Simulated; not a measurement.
# Stack of Nb2NO2 MXene under W2CCl2 MXene, unshifted in a perpendicular field, part 2 of 3

Wanted: the out-of-plane response of the stack of Nb2NO2 MXene under W2CCl2 MXene, unshifted. A positive field points along +c.

Plane-wave DFT, PBE-D3(BJ), built-in PAW.

So far. Step 2 (Relaxation): The lattice constant a goes from 3.102 to 3.185 Å.

## 3. Atoms held, field 0, start network

A sawtooth potential applies the field, turning back in the middle of the vacuum. With the dipole correction the typed value is the field outside the slab. The induced dipole is small, so the SCF threshold is tight.

The cell differs from the one that the last finished run ended in (c 58.361 → 30.972 Å).

input.yaml reads:

```yaml
crystal:
  lattice:
    - [3.1849561213, 0.0, 0.0]
    - [-1.5924780606, 2.758252911, 0.0]
    - [0.0, 0.0, 30.9723058614]
  atoms:
    - { symbol: O, position: [0.3333333333, 0.6666666667, 0.2905821749] }
    - { symbol: Nb, position: [0.6666666667, 0.3333333333, 0.3242572296] }
    - { symbol: "N", position: [0.0, 0.0, 0.3623411425] }
    - { symbol: Nb, position: [0.3333333333, 0.6666666667, 0.4003424365] }
    - { symbol: O, position: [0.6666666667, 0.3333333333, 0.4346978574] }
    - { symbol: Cl, position: [0.3333333333, 0.6666666667, 0.5222633409] }
    - { symbol: W, position: [0.6666666667, 0.3333333333, 0.5825616716] }
    - { symbol: C, position: [0.0, 0.0, 0.6155846779] }
    - { symbol: W, position: [0.3333333333, 0.6666666667, 0.647898972] }
    - { symbol: Cl, position: [0.6666666667, 0.3333333333, 0.7094178251] }
kpoints:
  mp_grid: { grid: [18, 18, 1] }
  band_path:
    path: [[0, 0, 0], [0.5, 0, 0], [0.33333333, 0.33333333, 0], [0, 0, 0]]
    npoints: 16
hamiltonian:
  xc: pbe
  dispersion: d3bj
scf:
  occupations: { method: fermi_dirac, width: 0.02585 }
  convergence: { dr2_threshold: 1.0e-10 }
efield:
  axis: 3
  dipole_correction: true
  ramp_position: 0.97
  ramp_width: 0.06
  amplitude: 0
output:
  dos: { projected: true, e_range: [-6, 5] }
  bader: true
  write_potential: true
  write_density: true
  volumetric_format: npy
  elf: true
```

Started as:

```console
dft run input.yaml --threads 4 --pin off --max-ram 6144MiB --backend cpu --events-out ev --progress --plain --runs-dir out
```

Numbers of over 12 decimals in the logs are rounded to 6 here.

Log:

```text
[...]
Crystal: 10 atoms, lattice volume = 272.089 Å³
Basis set: ecut = 420 eV, 5359 PW (Γ)
Bands: 55, of which v1, the nominal top of the filled ones, is band 45 counted from 1 (44 counted from 0)
Symmetry: 6 space group operations
[...]
k-points: 37 of 324 (time reversal used)
[...]
SCF iter   1: F=—  HF=-33811.162198 eV  |F-HF|=—  |Δ(HF+E_count)|=         —  Δρ=1.79e-2  dr2=3.87e1  ethr=1.77e-3  p=0.045 e·Å  D=3.00e-2 V/Å  ΔV_dip=-0.93 eV  dr2_dipole=1.70e1  V_vac-E_F(+/−)=4.95/5.88 eV  ⟨swp⟩=9.2  Hψ=10824  notcnv=0  defer=8
efield: sawtooth ramp at fractional position 0.9700 (set: `efield.ramp_position`, or a place that a band, a saddle search or an elastic batch's reference lends), width 0.0600; the density the first Hamiltonian is built on has a dipole p = 0.045 e·Å; the dipole correction subtracts the counter field D = 3.00e-2 V/Å, which shifts the + side's vacuum level by -0.93 eV against the − side's; the planar-averaged density in the ramp window peaks in size at 8.8e-6 e/Å³
[...]
SCF iter   2: F=—  HF=-33810.887695 eV  |F-HF|=—  |Δ(HF+E_count)|=   2.75e-1  Δρ=8.77e-3  dr2=6.40e0  ethr=1.77e-3  p=0.040 e·Å  D=2.64e-2 V/Å  ΔV_dip=-0.82 eV  dr2_dipole=3.29e0  V_vac-E_F(+/−)=4.56/5.38 eV  ⟨swp⟩=2.0  Hψ=2717  notcnv=0  defer=79
[...]
SCF iter  13: F=-33810.783479 eV  HF=-33810.783479 eV  |F-HF|=0.00e0  |Δ(HF+E_count)|=  5.09e-11  Δρ=3.99e-8  dr2=1.47e-11  ethr=1.00e-12  p=0.067 e·Å  D=4.48e-2 V/Å  ΔV_dip=-1.39 eV  dr2_dipole=3.18e-13  V_vac-E_F(+/−)=4.21/5.60 eV  ⟨swp⟩=2.1  Hψ=3840  notcnv=0
SCF 1 converged in 13 iterations: F = -33810.783479 eV  dr2 = 1.47e-11
[...]
NSCF: frozen V_eff on 49 k-points
efield: sawtooth ramp at fractional position 0.9700 (kept from the solve that this one continues, or follows in the run), width 0.0600; the density the first Hamiltonian is built on has a dipole p = 0.067 e·Å; the dipole correction subtracts the counter field D = 4.48e-2 V/Å, which shifts the + side's vacuum level by -1.39 eV against the − side's; the planar-averaged density in the ramp window peaks in size at 3.7e-6 e/Å³
[...]
SCF converged after 13 iterations
Free energy (F): -33810.783479 eV
[...]
Internal energy: -33810.770671 eV  (E = F + TS)
E sigma→0 (E₀):  -33810.777075 eV
Entropy (-TS):   -0.012809 eV (-1.281 meV/atom)
Fermi energy:    4.827943 eV
Dipole field:    D = 0.044829 V/Å  (p = 0.067407 e·Å, saw-weighted, corrected)
Work function:   Φ+ = 4.2097 eV   Φ− = 5.5982 eV
Levels:          The Fermi level and band energies are counted from a zero that moves with the ramp; work functions are not
[...]
--- Band table (eV; the first three rows and the last of 37) ---
  k-point 0: bands = [... 41 lower, 1.7179, 3.5437, 3.5437, 3.5751, 4.7543, 4.9987, 4.9987, 5.7856, ... 6 higher]
  k-point 1: bands = [... 41 lower, 1.9719, 3.5866, 3.6252, 3.6869, 4.6915, 4.8594, 5.0048, 5.9074, ... 6 higher]
  k-point 2: bands = [... 41 lower, 2.2345, 3.6003, 3.6809, 4.0177, 4.6108, 4.6924, 5.0271, 5.9590, ... 6 higher]
  k-point 36: bands = [... 41 lower, 2.9954, 3.0218, 4.8093, 4.8162, 4.8371, 5.7402, 5.9369, 5.9995, ... 6 higher]
--- Bader charges: 10 sites ---
  site symbol  charge [e]  shift [e]
     0      O     -1.1796     0.0001
     1     Nb      2.0633     0.0003
     2      N     -1.7668     0.0009
     3     Nb      2.0345     0.0004
     4      O     -1.2015     0.0000
     5     Cl     -0.5537     0.0005
     6      W      1.3949     0.0026
     7      C     -1.5887     0.0040
     8      W      1.3819     0.0023
     9     Cl     -0.5843     0.0004
  estimated error of the sums over rays = 7.4e-4 e
```

The job ended after 45 s (4 threads of Intel Xeon Platinum 8375C at 2.90GHz (Ice Lake), shared host; peak memory 1.3 GiB; 3 min of CPU time).

The column dr2 measures how far the density is from self-consistency, as an energy; F and HF (Harris–Foulkes) agree once it is small.

This step gave:

```
energy at zero smearing        : -33810.7771 eV
work function, upper face      : 4.210 eV
work function, lower face      : 5.598 eV
dipole along the normal        : 0.06741 e·Å
step between the vacuum levels : -1.388 eV
```

Running mean over a fixed 2.7 Å (it still follows the layers) of the planar mean; the ramp of the sawtooth is left out. Electron's electrostatic potential energy less the Fermi level against z:

z (Å), electron's electrostatic potential energy less the Fermi level (eV) and a bar from the least value:
```
        4        5.6 ##############################
        5        5.6 ##############################
        6        5.6 ##############################
        7        5.3 ##############################
        8        1.4 ########################
        9       -7.3 #############
       10      -13.0 #####
       11      -14.9 ##
       12      -13.8 ####
       13      -10.4 ########
       14       -2.9 ###################
       15       -0.9 #####################
       16       -3.8 #################
       17      -10.6 ########
       18      -13.0 #####
       19      -16.7 
       20      -13.3 #####
       21      -10.9 ########
       22       -4.5 ################
       23       -0.7 #####################
       24        3.6 ###########################
       25        4.2 ############################
       26        4.2 ############################
       27        4.2 ############################
```

The density of states has structure finer than the step of the table below, so its rows give means over 0.2 eV, whole bins alone (the curve runs from -6 to 1.99 eV). Peaks (eV: height): -5.86: 14.6, -5.67: 15.7, -5.42: 14.2, -4.48: 15.9, -3.55: 23.8, 0.18: 13.1, 1.53: 17.2.

The density of states by energy, zero at the Fermi level; means over each step:

energy (eV), density of states (states/eV a cell) and a bar:
```
     -5.8       11.9 ##############################
     -5.6        9.6 ########################
     -5.4       10.5 ##########################
     -5.2        7.4 ##################
     -5.0        5.9 ##############
     -4.8        7.3 ##################
     -4.6        9.9 #########################
     -4.4        9.9 #########################
     -4.2        7.2 #################
     -4.0        7.0 #################
     -3.8        5.4 #############
     -3.6        7.4 ##################
     -3.4        3.2 #######
     -3.2        2.7 ######
     -3.0        1.3 ##
     -2.8        0.6 
     -2.6        0.9 #
     -2.4        1.9 ###
     -2.2        1.3 ##
     -2.0        1.2 ##
     -1.8        1.1 #
     -1.6        2.8 ######
     -1.4        2.4 #####
     -1.2        5.3 ############
     -1.0        3.8 ########
     -0.8        2.3 #####
     -0.6        2.0 ####
     -0.4        3.3 #######
     -0.2        4.8 ###########
      0.0        4.6 ###########
      0.2        7.3 ##################
      0.4        4.5 ##########
      0.6        4.5 ##########
      0.8        6.0 ##############
      1.0        6.2 ###############
      1.2        7.2 #################
      1.4        5.9 ##############
      1.6       11.7 #############################
      1.8        5.5 #############
```

Projected DOS per atom over height of the atomic layer and energy from the Fermi level. Layers: O Nb N Nb O Cl W C W Cl from below.

Ten even steps from '0' (0.00 states/eV) to '9' (2.54 states/eV), each cell a mean:
```
0414004040
0716006060
0606005050
0303005050
0202005050
0203015040
0101003030
0101001010
1303102030
1202101010
0000001010
0000001010
0000001010
0000001010
1010111011
5030511012
4121431014
9221931012
7102841013
3101442124
4202362427
5424553437
```
Columns: height of the atomic layer (Å) from 9 to 22.0 (not evenly spaced); rows upwards: energy from the Fermi level (eV) from -5.96 to 1.96.

Electronic bands along the path, in eV, zero at the Fermi level:

```tsv
point	band 41	band 42	band 43	band 44	band 45	band 46	band 47	band 48
Γ	-3.11	-3.11	-1.28	-1.28	-1.25	-0.07	0.17	0.17
halfway	-3.48	-1.73	-1.47	-1.19	-0.25	0.09	0.44	0.52
M	-3.55	-1.72	0.01	0.51	0.70	1.01	1.04	1.22
halfway	-3.57	-1.11	-1.06	-0.42	0.65	0.76	0.88	1.31
K	-2.15	-1.83	-1.81	-0.02	-0.01	0.01	0.91	1.11
halfway	-3.41	-2.49	-1.06	-0.44	-0.30	0.14	0.15	1.12
Γ	-3.11	-3.11	-1.28	-1.28	-1.25	-0.07	0.17	0.17
```

Electrostatic potential energy in the ca plane at fractional y = 0.333, with atoms of Nb and O and W and Cl within 0.2 Å of it. With pseudopotentials it is smooth inside the atoms' cores, unlike the true potential.

Ten even steps from '0' (-46 eV) to '9' (10 eV), each cell a mean:
```
99999999999999999999975224788888878999999987
99999999999999999999861000588887314899999986
99999999999999999999850000488987102799999985
99999999999999999999861001588888425999999986
99999999999999999999986335788878889999999888
99999999999999999999988878887666789999988888
99999999999999999999998888887655789999987788
99999999999999999999988778888767889999998888
```
Columns run along c (16.0 Å, from fractional 0.05 to 0.57 of the cell; values clipped at the 3rd and 97th percentile), rows up along a (3.2 Å). Atoms in or near the plane, at fractional coordinates: Nb at (0.32, 0.67), O at (0.43, 0.67).

ELF in the ca plane at fractional y = 0.333, with atoms of Nb and O and W and Cl within 0.2 Å of it. It is the smooth field of the valence electrons, not physical close to the nuclei.

Values, 5 rows by 16 columns, each cell a mean:
```
0.00 0.00 0.00 0.00 0.00 0.00 0.04 0.15 0.57 0.36 0.20 0.44 0.73 0.14 0.26 0.25
0.00 0.00 0.00 0.00 0.00 0.00 0.01 0.19 0.55 0.51 0.17 0.61 0.69 0.26 0.04 0.21
0.00 0.00 0.00 0.00 0.00 0.00 0.04 0.17 0.57 0.37 0.20 0.45 0.73 0.15 0.27 0.26
0.00 0.00 0.00 0.00 0.00 0.01 0.16 0.48 0.22 0.37 0.28 0.24 0.19 0.13 0.72 0.54
0.00 0.00 0.00 0.00 0.00 0.01 0.16 0.50 0.21 0.39 0.28 0.22 0.17 0.13 0.74 0.55
```
Columns run along c (16.0 Å, from fractional 0.05 to 0.57 of the cell), rows up along a (3.2 Å). Atoms in or near the plane, at fractional coordinates: Nb at (0.32, 0.67), O at (0.43, 0.67).

Valence density in the ca plane at fractional y = 0.333, with atoms of Nb and O and W and Cl within 0.2 Å of it. It is the smooth field of the valence electrons, not physical close to the nuclei.

Values in e/Å³, 5 rows by 16 columns, each cell a mean:
```
0.0 0.0 0.0 0.0 0.0 0.0 0.0 0.2 2.2 1.1 0.2 0.8 1.3 0.1 0.1 0.3
0.0 0.0 0.0 0.0 0.0 0.0 0.0 0.3 4.4 2.3 0.2 2.0 4.2 0.1 0.1 0.4
0.0 0.0 0.0 0.0 0.0 0.0 0.0 0.2 2.3 1.1 0.2 0.8 1.4 0.1 0.1 0.3
0.0 0.0 0.0 0.0 0.0 0.0 0.0 0.3 0.4 0.4 0.5 0.5 0.1 0.1 0.4 0.4
0.0 0.0 0.0 0.0 0.0 0.0 0.0 0.3 0.3 0.4 0.5 0.5 0.1 0.1 0.4 0.4
```
Columns run along c (16.0 Å, from fractional 0.05 to 0.57 of the cell), rows up along a (3.2 Å). Atoms in or near the plane, at fractional coordinates: Nb at (0.32, 0.67), O at (0.43, 0.67).

The work function of the upper face is 4.21 eV.

## 4. Single point, field 0.1 V/Å

Changes to input.yaml since step 3:

```diff
@@ -30,8 +30,6 @@
   dipole_correction: true
-  ramp_position: 0.97
-  ramp_width: 0.06
-  amplitude: 0
+  ramp_position: 0.9587
+  ramp_width: 0.0943
+  amplitude: 0.1
 output:
-  dos: { projected: true, e_range: [-6, 5] }
-  bader: true
   write_potential: true
@@ -39,2 +37 @@
   volumetric_format: npy
-  elf: true
```

Log:

```text
[...]
Crystal: 10 atoms, lattice volume = 272.089 Å³
Basis set: ecut = 420 eV, 5359 PW (Γ)
Bands: 55, of which v1, the nominal top of the filled ones, is band 45 counted from 1 (44 counted from 0)
Symmetry: 6 space group operations
[...]
k-points: 37 of 324 (time reversal used)
[...]
k-point 0: bands = [... 41 lower, 1.7327, 3.5508, 3.5508, 3.5827, 4.7603, 5.0075, 5.0075, 5.7948, ... 6 higher]
  k-point 1: bands = [... 41 lower, 1.9825, 3.5945, 3.6320, 3.6940, 4.6977, 4.8684, 5.0135, 5.9152, ... 6 higher]
  k-point 2: bands = [... 41 lower, 2.2442, 3.6085, 3.6871, 4.0245, 4.6199, 4.6991, 5.0358, 5.9669, ... 6 higher]
  k-point 36: bands = [... 41 lower, 3.0058, 3.0289, 4.8150, 4.8225, 4.8433, 5.7507, 5.9459, 6.0070, ... 6 higher]
[key lines of the parts left out:]
SCF converged after 16 iterations
Free energy (F): -33810.793705 eV
Fermi energy:    4.835881 eV
Dipole field:    D = 0.091170 V/Å  (p = 0.137089 e·Å, saw-weighted, corrected)
```

Run time: 26 s. Hardware: 4 threads; peak memory 1.3 GiB; 1.7 min of CPU time.

The dipole is 0.137 e·Å, 0.0697 e·Å from its value without field.

## 5. Atoms held, field -0.1 V/Å

Changes to input.yaml since step 4:

```diff
@@ -32,3 +32,3 @@
   ramp_width: 0.0943
-  amplitude: 0.1
+  amplitude: -0.1
 output:
```

Log:

```text
[...]
Crystal: 10 atoms, lattice volume = 272.089 Å³
Basis set: ecut = 420 eV, 5359 PW (Γ)
Bands: 55, of which v1, the nominal top of the filled ones, is band 45 counted from 1 (44 counted from 0)
Symmetry: 6 space group operations
[...]
k-points: 37 of 324 (time reversal used)
[...]
k-point 0: bands = [... 41 lower, 1.7198, 3.5521, 3.5521, 3.5831, 4.7639, 5.0057, 5.0057, 5.7920, ... 6 higher]
  k-point 1: bands = [... 41 lower, 1.9772, 3.5945, 3.6340, 3.6956, 4.7010, 4.8661, 5.0117, 5.9152, ... 6 higher]
  k-point 2: bands = [... 41 lower, 2.2405, 3.6077, 3.6903, 4.0266, 4.6173, 4.7013, 5.0340, 5.9669, ... 6 higher]
  k-point 36: bands = [... 41 lower, 3.0007, 3.0303, 4.8194, 4.8255, 4.8465, 5.7453, 5.9436, 6.0076, ... 6 higher]
[key lines of the parts left out:]
SCF converged after 16 iterations
Free energy (F): -33810.780224 eV
Fermi energy:    4.835684 eV
Dipole field:    D = -0.001541 V/Å  (p = -0.002318 e·Å, saw-weighted, corrected)
```

Elapsed: 27 s, on 4 threads; peak memory 1.3 GiB.

The dipole is -0.00232 e·Å, -0.0697 e·Å from its value without field.

## 6. Single point, field 0.5 V/Å

Changes to input.yaml since step 5:

```diff
@@ -30,5 +30,5 @@
   dipole_correction: true
-  ramp_position: 0.9587
-  ramp_width: 0.0943
-  amplitude: -0.1
+  ramp_position: 0.9059
+  ramp_width: 0.1998
+  amplitude: 0.5
 output:
```

Log:

```text
[...]
Crystal: 10 atoms, lattice volume = 272.089 Å³
Basis set: ecut = 420 eV, 5359 PW (Γ)
Bands: 55, of which v1, the nominal top of the filled ones, is band 45 counted from 1 (44 counted from 0)
Symmetry: 6 space group operations
[...]
k-points: 37 of 324 (time reversal used)
[...]
k-point 0: bands = [... 41 lower, 1.7571, 3.5423, 3.5423, 3.5758, 4.7473, 5.0053, 5.0053, 5.7938, ... 6 higher]
  k-point 1: bands = [... 41 lower, 1.9884, 3.5884, 3.6222, 3.6848, 4.6853, 4.8671, 5.0114, 5.9092, ... 6 higher]
  k-point 2: bands = [... 41 lower, 2.2461, 3.6040, 3.6748, 4.0143, 4.6186, 4.6891, 5.0337, 5.9610, ... 6 higher]
  k-point 36: bands = [... 41 lower, 3.0102, 3.0202, 4.8001, 4.8104, 4.8312, 5.7556, 5.9446, 5.9996, ... 6 higher]
[key lines of the parts left out:]
SCF converged after 15 iterations
Free energy (F): -33810.904239 eV
Fermi energy:    4.830253 eV
Dipole field:    D = 0.276346 V/Å  (p = 0.415531 e·Å, saw-weighted, corrected)
```

The job ended after 25 s (4 threads; peak memory 1.3 GiB; 98 s of CPU time).

The dipole is 0.416 e·Å, 0.348 e·Å from its value without field.

## 7. Atoms held, field -0.3 V/Å

Changes to input.yaml since step 6:

```diff
@@ -30,6 +30,8 @@
   dipole_correction: true
-  ramp_position: 0.9059
-  ramp_width: 0.1998
-  amplitude: 0.5
+  ramp_position: 0.9564
+  ramp_width: 0.0989
+  amplitude: -0.3
 output:
+  dos: { projected: true, e_range: [-6, 5] }
+  bader: true
   write_potential: true
@@ -37 +39,2 @@
   volumetric_format: npy
+  elf: true
```

Log:

```text
[...]
Crystal: 10 atoms, lattice volume = 272.089 Å³
Basis set: ecut = 420 eV, 5359 PW (Γ)
Bands: 55, of which v1, the nominal top of the filled ones, is band 45 counted from 1 (44 counted from 0)
Symmetry: 6 space group operations
[...]
k-points: 37 of 324 (time reversal used)
[...]
--- Bader charges: 10 sites ---
  site symbol  charge [e]  shift [e]
     0      O     -1.1703     0.0001
     1     Nb      2.0688     0.0003
     2      N     -1.7667     0.0009
     3     Nb      2.0341     0.0004
     4      O     -1.2013     0.0000
     5     Cl     -0.5538     0.0005
     6      W      1.3952     0.0026
     7      C     -1.5880     0.0040
     8      W      1.3772     0.0023
     9     Cl     -0.5952     0.0004
  estimated error of the sums over rays = 7.8e-4 e
[key lines of the parts left out:]
SCF converged after 15 iterations
Free energy (F): -33810.794646 eV
Fermi energy:    4.833072 eV
Dipole field:    D = -0.094395 V/Å  (p = -0.141937 e·Å, saw-weighted, corrected)
```

Elapsed: 50 s, on 4 threads; peak memory 1.3 GiB.

The dipole is -0.142 e·Å, -0.209 e·Å from its value without field.

## 8. Response, atoms held

This step: plane-wave DFT, PBE-D3(BJ), built-in PAW; response to a field along the normal, atoms held.

The dipoles give the slope, and the difference of two potentials shows where the field is screened.

This step gave:

```yaml
equivalent_conductor_thickness_p_eps_0ae: 14.36 Å
distance_between_the_outer_atoms: 12.97 Å
```

The dipole of the cell by applied field:

```tsv
applied field (V/Å)	dipole of the cell (e·Å)
-0.300	-0.142
-0.100	-0.00232
0.000	0.0674
0.100	0.137
0.500	0.416
```

Local field over the applied field, running mean. From the potentials at -0.1 and 0.1 V/Å; running mean over 2.5 Å. The local field over applied field by z:

```tsv
z (Å)	local field over applied field
5	0.999
6	0.992
7	0.924
8	0.667
9	0.321
10	0.0888
11	0.0170
12	-0.00533
13	-0.00486
14	-0.00397
15	-0.00256
16	-8.1e-4
17	0.00165
18	-0.00319
19	-8.3e-4
20	0.0398
21	0.0728
22	0.207
23	0.521
24	0.846
25	0.976
26	0.997
```

The induced electron density oscillates, so the rows of the table below give means over windows of 0.86 Å about each position, cut where the curve ends. Its maxima inside the range that stand out by 2 % of the span (Å: e/Å³ per V/Å): 8.32: 0.00365, 9.18: 0.00217, 10.04: 5.1e-4, 11.18: 4.4e-4, 12.33: 1.5e-4, 18.64: 2.0e-4, 21.08: 0.00101. Its minima: 8.89: 0.00158, 9.75: 0, 10.47: 9.5e-5, 11.76: -2.0e-4, 13.48: -1.4e-4, 20.36: -0.001, 22.80: -0.00384.

Electrons, planar mean, per unit field. Table of induced electron density by z; means over each step:

```tsv
z (Å)	induced electron density (e/Å³ per V/Å)
4.44	5.9e-7
5.30	5.7e-6
6.16	5.3e-5
7.02	4.2e-4
7.88	0.00225
8.74	0.00252
9.60	7.8e-4
10.46	2.8e-4
11.32	1.8e-4
12.18	-8.6e-6
13.04	-4.7e-5
13.90	6.4e-6
14.76	-7.1e-7
15.62	-2.5e-5
16.48	-1.5e-5
17.34	-1.1e-6
18.20	7.7e-5
19.06	7.6e-6
19.92	-5.7e-4
20.78	4.4e-5
21.64	-1.5e-4
22.50	-0.00267
23.36	-0.00244
24.22	-5.8e-4
25.08	-1.1e-4
25.94	-1.8e-5
26.80	-4.3e-6
```

By hand: between -0.1 and 0.1 V/Å the dipole changes by 0.1394 e·Å, a slope of 0.6970 e·Å²/V. A perfect conductor of thickness t has p = ε₀AEt, so t = 180.95 × 0.6970 / 8.785 = 14.36 Å (e/ε₀ = 180.95 V·Å, A in Å²).

The induced dipole is that of a conductor 14.36 Å thick.

(Continued in part 3 of 3.)

[Logs are printed without paths, hosts, clocks, repeated set-up lines and the standing remarks that a program may print on its own settings, such as how far it seeks lower states.]

[Hosts, paths, dates, database ids (printed as entryN), source tags and the programs' standing remarks are cut or masked in the printed files.]

[Maps of the electrostatic potential energy from the program leave out the sawtooth potential of an applied field or a dipole correction, so their vacuum need not be flat; planar profiles and work functions include it.]

[The density of states shown here was stored with 400 of the rows of the run's finer table, so its peaks can read low, often by over a quarter, or be missed, and its means over a window can be off by a tenth or more.]
